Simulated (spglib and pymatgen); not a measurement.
Total pair distribution g(r) of the ideal crystal, all pairs weighted alike, broadened by a Gaussian of σ = 0.08 Å:

(r (Å), g(r)): (2.4, 0.00); (2.5, 0.06); (2.6, 0.58); (2.7, 1.65); (2.8, 2.54); (2.9, 2.26); (3.0, 2.12); (3.1, 3.26); (3.2, 4.24); (3.3, 2.86); (3.4, 1.10); (3.5, 0.76); (3.6, 0.43); (3.7, 0.11); (3.8, 0.01); (3.9, 0.00); (4.0, 0.00); (4.1, 0.00); (4.2, 0.02); (4.3, 0.18); (4.4, 0.47); (4.5, 0.44); (4.6, 0.64); (4.7, 1.17); (4.8, 1.35); (4.9, 1.92); (5.0, 1.80); (5.1, 1.40); (5.2, 1.52); (5.3, 2.27); (5.4, 2.19); (5.5, 1.40); (5.6, 0.64); (5.7, 0.35); (5.8, 0.21); (5.9, 0.19); (6.0, 0.15)

Which structure gives this pair distribution?
A) Hf(FeSi)2, Pbcm (No. 57), a = 7.4303 Å, b = 7.0267 Å, c = 5.0237 Å, α = β = γ = 90.00°
B) Hf10SiMo3, P6₃/mmc (No. 194), a = b = 8.6976 Å, c = 8.7485 Å, α = β = 90.00°, γ = 120.00°
C) Ho2Si4Mo3, P2₁/c (No. 14), a = 6.8251 Å, b = 6.8900 Å, c = 6.7103 Å, α = γ = 90.00°, β = 108.80°
D) HfSiOs, Ima2 (No. 46), a = 7.3746 Å, b = 11.4241 Å, c = 6.6335 Å, α = β = γ = 90.00°

B, Hf10SiMo3, P6₃/mmc (No. 194), a = b = 8.6976 Å, c = 8.7485 Å, α = β = 90.00°, γ = 120.00°

Other candidates: Hf(FeSi)2, DFT-relaxed, Materials Project mp-504741; Ho2Si4Mo3, DFT-relaxed, Materials Project mp-1105923; HfSiOs, DFT-relaxed, Materials Project mp-1189249.

The structure is the DFT-relaxed one (GGA, GGA+U or r2SCAN) of Materials Project entry mp-1194467. Analysis: spglib and pymatgen, 0.01 Å.
